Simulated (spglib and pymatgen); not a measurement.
Film: YAl2Ni, Cmcm (No. 63), a = 4.0185 Å, b = 10.2922 Å, c = 6.8503 Å, α = β = γ = 90.00°.

Substrate: AlN, P6₃mc (No. 186), a = b = 3.1286 Å, c = 5.0170 Å, α = β = 90.00°, γ = 120.00°; face (100).

Task: Find a small coincidence cell for low-index faces of YAl2Ni on AlN (100), and its misfit.

Result: This is not unique; one that fits is lattice matching after Zur and McGill, cells up to 250 Å², about 3 % in length and 1 % in angle, strain as put on the film; geometry alone, chemistry at the interface ignored.

```
film face  film meshes  substrate meshes  area (Å²)  side 1 (Å)  side 2 (Å)  angle (°)  strain 1 (%)  strain 2 (%)
---------  -----------  ----------------  ---------  ----------  ----------  ---------  ------------  ------------
(100)             none                 –          –           –           –          –             –             –
(010)                5                 9      141.3        8.02       17.74       83.2          +1.0          +1.5
(001)                8                10      157.0       10.03       15.64       90.0          -2.5          -2.7
(110)                6                14      219.7       13.48       16.30       89.3          -1.6          -1.7
```

AlN: Structure: Materials Project mp-661, relaxed with DFT.

The structure is the DFT-relaxed one (GGA, GGA+U or r2SCAN) of Materials Project entry mp-13094. Worked out with spglib and pymatgen to 0.01 Å.
